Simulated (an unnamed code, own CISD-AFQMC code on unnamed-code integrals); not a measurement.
H4AlSi, SMILES `[AlH-][SiH3]` (lower singlet) (charge -1, multiplicity 1). This singlet lies 0.61 eV below the relaxed triplet at the level frozen-core CCSD(T)/aug-cc-pVTZ // B3LYP-D3(BJ)/def2-TZVPD (unnamed code).

Z-matrix (Å, degrees):
```
Si
H 1 1.5138
H 1 1.5152 2 100.62
H 1 1.5152 2 100.61 3 -104.07
Al 1 2.6116 2 118.92 4 -128.28
H 5 1.6832 1 87.69 2 179.51
```
Charge -1, spin multiplicity 1.

Frozen-core correlation energies in aug-cc-pVDZ at a geometry from B3LYP-D3(BJ)/def2-TZVPD, on an HF energy of -533.14330 Ha (<S^2> = 0.00, restricted and unstable towards unrestricted orbitals). Wave-function levels are from the unnamed code, the walk from an own CISD-AFQMC code on the unnamed code integrals (time step 0.005/Ha, trial state from CCSD amplitudes, largest double 0.06).

```json
[
 {"level": "MP2", "correlation energy (mHa)": "-191.0"},
 {"level": "CCSD", "correlation energy (mHa)": "-239.6"},
 {"level": "CCSD(T)", "correlation energy (mHa)": "-247.1"}
]
```

What correlation energy does phaseless AFQMC give, and where does it lie among these levels?

-248.7 ± 0.3 mHa (one standard error). AFQMC minus each level: MP2 -57.7 mHa, CCSD -9.1 mHa, CCSD(T) -1.6 mHa.
